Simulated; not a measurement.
# Relaxing random alloy of the monoclinic HfO2-TiO2 line, x = 0.375 (96 atoms)

How does random alloy of the monoclinic HfO2-TiO2 line, x = 0.375 (96 atoms) relax, and what do bonds, charges and levels look like afterwards?

Main program and level: unnamed code; Kohn-Sham DFT, PBE, PAW (set soft_2), plane waves.

### Step 1. Set-up

The cell holds 96 atoms: 20 Hf, 12 Ti and 64 O. Cell: a = 10.087 Å, b = 10.185 Å, c = 10.440 Å, α = 90.0°, β = 99.6°, γ = 90.0°. It derives from HfO2 (monoclinic HfO2-TiO2) and TiO2, repeated 2×2×2. Monoclinic HfO2-TiO2: 96 atoms, 12 of 32 Hf sites given to Ti at random, cell and internal coordinates interpolated linearly between the end members (Vegard's rule); not relaxed, displaced by a Gaussian of 0.02 Å. Lattice constants are starting values near those of PBE.

What the set-up can't give: The host structure and its lattice constant were typed by rule, without a check against the phase diagram. No spin–orbit coupling is included, so levels derived from the heavy atoms are approximate.

### Step 2. Single point at the start

A single point comes first, to see the forces before anything moves.

The input, input.yaml:

```yaml
crystal:
  lattice:
    - [10.08725, 0.0, 0.0]
    - [0.0, 10.18538, 0.0]
    - [-1.74115, 0.0, 10.29429]
  atoms:
    - { symbol: Hf, position: [0.14079, 0.01865, 0.10297] }
    - { symbol: Ti, position: [0.35935, 0.27155, 0.14153] }
    - { symbol: Ti, position: [0.36582, 0.47866, 0.39662] }
    - { symbol: Hf, position: [0.13656, 0.23302, 0.35] }
    - { symbol: O, position: [0.03674, 0.16525, 0.1757] }
    - { symbol: O, position: [0.46052, 0.41566, 0.07479] }
    - { symbol: O, position: [0.46271, 0.33514, 0.32436] }
    - { symbol: O, position: [0.03944, 0.08577, 0.42448] }
    - { symbol: O, position: [0.22624, 0.37766, 0.23976] }
    - { symbol: O, position: [0.27382, 0.12847, 0.01103] }
    - { symbol: O, position: [0.2739, 0.12022, 0.25866] }
    - { symbol: O, position: [0.22282, 0.36968, 0.48998] }
    - { symbol: Hf, position: [0.13609, 0.02031, 0.60722] }
    - { symbol: Hf, position: [0.36342, 0.26947, 0.64428] }
    - { symbol: Ti, position: [0.36079, 0.48347, 0.8961] }
    - { symbol: Hf, position: [0.13719, 0.23052, 0.85808] }
    - { symbol: O, position: [0.03734, 0.16721, 0.67408] }
    - { symbol: O, position: [0.46218, 0.41376, 0.57582] }
    - { symbol: O, position: [0.46287, 0.33515, 0.82813] }
    - { symbol: O, position: [0.03914, 0.08456, 0.92522] }
    - { symbol: O, position: [0.22318, 0.38146, 0.741] }
    - { symbol: O, position: [0.27488, 0.12996, 0.50985] }
    - { symbol: O, position: [0.27848, 0.12398, 0.76425] }
    - { symbol: O, position: [0.22156, 0.36816, 0.98902] }
    - { symbol: Ti, position: [0.13817, 0.52157, 0.10461] }
    - { symbol: Hf, position: [0.35852, 0.76925, 0.14761] }
    - { symbol: Ti, position: [0.36263, 0.98165, 0.39557] }
    - { symbol: Ti, position: [0.13749, 0.73052, 0.3548] }
    - { symbol: O, position: [0.03717, 0.66623, 0.1722] }
    - { symbol: O, position: [0.46413, 0.91624, 0.07869] }
    - { symbol: O, position: [0.46525, 0.83436, 0.32577] }
    - { symbol: O, position: [0.03576, 0.58483, 0.42365] }
    - { symbol: O, position: [0.22361, 0.87909, 0.2388] }
    - { symbol: O, position: [0.27729, 0.62812, 0.01238] }
    - { symbol: O, position: [0.27593, 0.62217, 0.25787] }
    - { symbol: O, position: [0.22452, 0.87245, 0.48815] }
    - { symbol: Hf, position: [0.13676, 0.51991, 0.60133] }
    - { symbol: Hf, position: [0.36259, 0.77151, 0.64433] }
    - { symbol: Ti, position: [0.36293, 0.97757, 0.89592] }
    - { symbol: Hf, position: [0.13468, 0.73235, 0.85479] }
    - { symbol: O, position: [0.03738, 0.66448, 0.67597] }
    - { symbol: O, position: [0.46731, 0.91235, 0.5789] }
    - { symbol: O, position: [0.46582, 0.83466, 0.82417] }
    - { symbol: O, position: [0.03851, 0.58364, 0.92233] }
    - { symbol: O, position: [0.22233, 0.88008, 0.74154] }
    - { symbol: O, position: [0.27388, 0.63002, 0.50778] }
    - { symbol: O, position: [0.27703, 0.62109, 0.75964] }
    - { symbol: O, position: [0.22455, 0.87271, 0.99146] }
    - { symbol: Hf, position: [0.63883, 0.02012, 0.10415] }
    - { symbol: Hf, position: [0.8637, 0.27031, 0.14733] }
    - { symbol: Ti, position: [0.86198, 0.47537, 0.39802] }
    - { symbol: Hf, position: [0.64205, 0.23102, 0.35381] }
    - { symbol: O, position: [0.53674, 0.16577, 0.17353] }
    - { symbol: O, position: [0.96044, 0.41498, 0.07456] }
    - { symbol: O, position: [0.96366, 0.33342, 0.32746] }
    - { symbol: O, position: [0.53673, 0.08594, 0.42391] }
    - { symbol: O, position: [0.72863, 0.37528, 0.23874] }
    - { symbol: O, position: [0.7772, 0.13396, 0.00952] }
    - { symbol: O, position: [0.77603, 0.12056, 0.26259] }
    - { symbol: O, position: [0.72382, 0.37234, 0.48938] }
    - { symbol: Ti, position: [0.6354, 0.02047, 0.60498] }
    - { symbol: Hf, position: [0.86461, 0.26963, 0.6448] }
    - { symbol: Ti, position: [0.86346, 0.48062, 0.89655] }
    - { symbol: Ti, position: [0.63773, 0.23243, 0.85472] }
    - { symbol: O, position: [0.541, 0.16818, 0.67478] }
    - { symbol: O, position: [0.95991, 0.41718, 0.57732] }
    - { symbol: O, position: [0.96447, 0.33605, 0.82572] }
    - { symbol: O, position: [0.53929, 0.0829, 0.9273] }
    - { symbol: O, position: [0.72131, 0.37554, 0.73679] }
    - { symbol: O, position: [0.77439, 0.1268, 0.5138] }
    - { symbol: O, position: [0.77523, 0.11836, 0.76217] }
    - { symbol: O, position: [0.72363, 0.36857, 0.9917] }
    - { symbol: Hf, position: [0.63946, 0.519, 0.10673] }
    - { symbol: Hf, position: [0.86267, 0.77303, 0.14698] }
    - { symbol: Hf, position: [0.86493, 0.98036, 0.39363] }
    - { symbol: Hf, position: [0.64254, 0.72908, 0.35361] }
    - { symbol: O, position: [0.53569, 0.6656, 0.17397] }
    - { symbol: O, position: [0.964, 0.9173, 0.07998] }
    [... 12 atom lines left out ...]
    - { symbol: O, position: [0.96491, 0.83703, 0.82797] }
    - { symbol: O, position: [0.53846, 0.58228, 0.92181] }
    - { symbol: O, position: [0.72156, 0.88142, 0.73951] }
    - { symbol: O, position: [0.77813, 0.62746, 0.50915] }
    - { symbol: O, position: [0.77571, 0.62281, 0.76012] }
    - { symbol: O, position: [0.72498, 0.87103, 0.99034] }
kpoints:
  mp_grid: { grid: [2, 2, 2] }
hamiltonian:
  xc: pbe
scf:
  occupations: { method: fermi_dirac, width: 0.025 }
output:
  forces: true
```

Launch:

```console
> dft run input.yaml --threads 6 --pin off --max-ram 102400MiB --backend cuda --events-out ev --progress --plain --runs-dir out
```

Numbers of over 12 decimals in the logs are rounded to 6 here.

The log of the run:

```text
Engine: dft, x86_64-unknown-linux-gnu
Pseudopotentials: kind: paw
Pseudopotential: Hf, paw, valence charge 26, recommended cutoff 420 eV (normal), Hf.paw
Pseudopotential: Ti, paw, valence charge 12, recommended cutoff 420 eV (normal), Ti.paw
Pseudopotential: O, paw, valence charge 6, recommended cutoff 420 eV (normal), O.paw
Functional definition: PBE
  parameter kappa = 0.804
  parameter beta = 0.066725
  exchange = pbe_x(kappa = kappa, mu = beta*pi^2/3)
  correlation = pbe_c(beta = beta)
concurrent solve slots: 4 of 6 are kept, ahead of what memory takes: no pass of the eigensolver takes more rounds on 4
device memory: the entry about to start is reckoned to put 17.1 GiB on a device that reports 53.7 GiB free
GPU FFT provider: cuFFT
GPU libraries: cuBLAS 13.8.2, cuFFT 12.4.0, cuSOLVER 12.3.4
Crystal: 96 atoms, lattice volume = 1057.661 Å³
Basis set: ecut = 420 eV, 20595 PW (Γ), exchange–correlation on 144×144×144 points (8 copies of the dense FFT grid, shifted against one another)
Bands: 620, of which v1, the nominal top of the filled ones, is band 524 counted from 1 (523 counted from 0)
Symmetry: 1 space group operations
Space group: P1 (ITA 1), of the structure as read, at distance tolerance 1.0e-4 Å
k-points: 8
Non-local potential: Hf, projectors of the file, l = 0: 3, l = 1: 2, l = 2: 2, l = 3: 3
Non-local potential: Ti, projectors of the file, l = 0: 3, l = 1: 2, l = 2: 3, l = 3: 1
Non-local potential: O, projectors of the file, l = 0: 2, l = 1: 2, l = 2: 1
PAW form: soft (Blöchl's): semilocal exchange-correlation on the pseudo side does not see the compensation charge
PAW one-centre angular grid: Hf, 590 points (default); XC on 64 Gauss nodes
PAW one-centre angular grid: Ti, 590 points (default); XC on 64 Gauss nodes
PAW one-centre angular grid: O, 110 points (default); XC on 64 Gauss nodes
Initial density: superposition of atomic densities (neutral atoms: chi_scale 0, normalization atom), corrected by the library's trained network
Initial wavefunctions: pseudopotential atomic-orbital guess
GPU buffer pool allocated for 373248 grid points (all kernels)
GPU transforms: local potential and band sums: pruned to the plane-wave sphere, on 72×72×72
Functional: x = pbe(κ = 0.804, μ = 0.219515), c = pbe(β = 0.066725)
SCF iter   1: F=—  HF=-380889.164570 eV  |F-HF|=—  |Δ(HF+E_count)|=         —  Δρ=5.29e-3  dr2=2.61e-1  ethr=1.77e-3  ⟨swp⟩=4.8  Hψ=15179  notcnv=0  defer=476
preconditioner: auto → Resta (q_TF=auto, 2.724 Å⁻¹)  ε∞=5.8  [insulator: Δε(μ)=2.190 eV  Ē_g=16.358 eV  σ=0.025 eV  W_gap=1.00  n_scr=366 (ndim 8)  ℏωp=35.8 eV  f_vac=0.060  D(μ)=0.00/eV (n_scr^D=0)  ε∞_Penn≈5.8]
SCF iter   2: F=—  HF=-380889.142430 eV  |F-HF|=—  |Δ(HF+E_count)|=   2.21e-2  Δρ=2.93e-3  dr2=7.20e-2  ethr=2.49e-5  ⟨swp⟩=2.0  Hψ=8974  notcnv=0  defer=658
SCF iter   3: F=—  HF=-380889.146122 eV  |F-HF|=—  |Δ(HF+E_count)|=   3.69e-3  Δρ=1.55e-3  dr2=2.00e-2  ethr=6.87e-6  ⟨swp⟩=3.1  Hψ=8227  notcnv=0  defer=554
automatic band count: iteration 3 solves 607 bands in place of 620: the levels show a gap, and the empty bands left out lie too high to hold charge; the band table lists the bands solved (type scf.n_extra_bands for more)
SCF iter   4: F=—  HF=-380889.150629 eV  |F-HF|=—  |Δ(HF+E_count)|=   4.51e-3  Δρ=8.00e-4  dr2=8.08e-3  ethr=1.91e-6  ⟨swp⟩=2.0  Hψ=8254  notcnv=0  defer=554
SCF iter   5: F=—  HF=-380889.143485 eV  |F-HF|=—  |Δ(HF+E_count)|=   7.14e-3  Δρ=2.08e-4  dr2=6.57e-4  ethr=7.71e-7  ⟨swp⟩=2.0  Hψ=5827  notcnv=0  defer=554
SCF iter   6: F=—  HF=-380889.142228 eV  |F-HF|=—  |Δ(HF+E_count)|=   1.26e-3  Δρ=1.20e-4  dr2=1.65e-4  ethr=6.27e-8  ⟨swp⟩=2.0  Hψ=7166  notcnv=0  defer=554
SCF iter   7: F=—  HF=-380889.150456 eV  |F-HF|=—  |Δ(HF+E_count)|=   8.23e-3  Δρ=4.66e-5  dr2=2.64e-5  ethr=1.58e-8  ⟨swp⟩=2.0  Hψ=8768  notcnv=0  defer=554
SCF iter   8: F=—  HF=-380889.150214 eV  |F-HF|=—  |Δ(HF+E_count)|=   2.42e-4  Δρ=2.06e-5  dr2=4.99e-6  ethr=2.52e-9  ⟨swp⟩=2.0  Hψ=8362  notcnv=0  defer=554
SCF iter   9: F=—  HF=-380889.150216 eV  |F-HF|=—  |Δ(HF+E_count)|=   1.98e-6  Δρ=1.09e-5  dr2=1.33e-6  ethr=4.76e-10  ⟨swp⟩=2.0  Hψ=8494  notcnv=0  defer=554
SCF iter  10: F=—  HF=-380889.150217 eV  |F-HF|=—  |Δ(HF+E_count)|=   7.49e-7  Δρ=7.41e-6  dr2=6.53e-7  ethr=1.27e-10  ⟨swp⟩=2.0  Hψ=8494  notcnv=0  defer=554
SCF iter  11: F=-380889.150217 eV  HF=-380889.150217 eV  |F-HF|=7.80e-9  |Δ(HF+E_count)|=   9.55e-9  Δρ=2.27e-6  dr2=6.26e-8  ethr=9.54e-12  ⟨swp⟩=2.0  Hψ=17279  notcnv=0
SCF 1 converged in 11 iterations: F = -380889.150217 eV  dr2 = 6.26e-8
  greatest PAW one-centre occupation: 0.999 electrons in one spin orbital (limit 2), on the Ti atom at site 60 (counted from 0), in its partial waves of l = 0
SCF converged after 11 iterations
Free energy (F): -380889.150217 eV
Harris-Foulkes:  -380889.150217 eV  (|F-HF|=7.80e-9)
Internal energy: -380889.150217 eV  (E = F + TS)
E sigma→0 (E₀):  -380889.150217 eV
Fermi energy:    13.651800 eV
--- Per-component energies (eV) ---
  E_band       = -2401.656489
  E_kinetic    = 22937.394619
  E_local      = -150327.934020  (includes V_loc(G=0)·N_el)
  E_nonlocal   = -21740.713734
  E_hartree    = 67699.837535
  E_xc         = -11919.988047
  E_vxc        = -12850.252957  (∫ρ·V_xc dr)
  E_paw        = -161215.357911  (= ΣΔE_a)
  E_vpaw       = 24180.038512  (= ΣTr[D̂ρ^β])
  E_aug_tail   = 0.160076  (compensation charges beyond the density's cutoff)
  E_ewald      = -126322.548734
  E_smearing   = -0.000000  (= −TS)
  E_closure    = -0.000000  (closes the sum)
  Σ components = -380889.150217   (vs F -380889.150217, Δ=0.00e0)
--- Forces (eV/Å), atoms counted from 1 ---
  atom   1  Hf     0.38106506     0.55824337     0.97670470
  atom   2  Ti     0.89081606     0.55365108     0.21872420
  atom   3  Ti     0.31122435    -0.62504063    -0.37794593
  atom   4  Hf     1.63635603    -0.65653249     1.10443870
  atom   5  O     -0.49594516    -0.04585170    -0.77228261
  atom   6  O     -0.99480924    -0.85996850     0.01376759
  atom   7  O     -0.96074046     0.95348640     0.04154582
  atom   8  O     -1.07383889    -0.50072439    -0.27055583
  atom   9  O      0.25353433     1.05013401    -1.13249934
  atom  10  O      1.54729683     0.52355352     0.43985332
  atom  11  O      1.36126839    -0.41152630     0.62836213
  atom  12  O      0.48981895     0.91067250    -0.39274367
  atom  13  Hf     1.35013392     0.34452235    -0.30769160
  atom  14  Hf    -1.01981728    -0.23196629     0.52322203
[...]
atom  95  O      1.06649116    -0.29044514     0.47066007
  atom  96  O     -0.19093197     0.12828717    -0.03275203
  max |Σ_I F_I| component: 1.10e-4 eV/Å
```

Wall time 6.4 s (1 × NVIDIA H100 80GB HBM3 with 6 threads of AMD EPYC 7R13 (Zen 3), shared host); peak memory 1.4 GiB.

In the SCF lines HF is the Harris–Foulkes energy and dr2 the Hartree energy of the density residual, in eV; the loop may stop once dr2 is under the threshold and the program's other checks hold. Hψ counts applications of the Hamiltonian.

That memory is the host's; the program planned up to 17.1 GiB on the GPU.

Numbers from this run:

| Property | Result |
| --- | --- |
| free energy | -380889.1502 eV |
| free energy per atom | -3967.5953 eV/atom |
| SCF cycles | 11 |
| r.m.s. force component | 0.841 eV/Å |
| longest force | 2.81 eV/Å |
| Fermi energy | 13.65 eV |

The r.m.s. force component of 0.84 eV/Å sets the starting point.

Neighbours are counted within 2.82 Å (O-Hf), 2.64 Å (O-Ti).

Length of the force by element and coordination:

| element | coordination | atoms | mean length of the force (eV/Å) | spread | least | most |
| --- | --- | --- | --- | --- | --- | --- |
| Hf | all | 20 | 1.26 | 0.541 | 0.302 | 2.16 |
| O | all | 64 | 1.43 | 0.660 | 0.180 | 2.81 |
| O | 3 | 32 | 1.73 | 0.707 | 0.278 | 2.81 |
| O | 4 | 32 | 1.12 | 0.426 | 0.180 | 1.92 |
| Ti | all | 12 | 0.796 | 0.199 | 0.484 | 1.11 |

[end of part 1 of 4]

[Logs are printed without paths, hosts, clocks, repeated set-up lines and the standing remarks that a program may print on its own settings, such as how far it seeks lower states.]

[Hosts, paths, dates, database ids (printed as entryN), source tags and the programs' standing remarks are cut or masked in the printed files.]
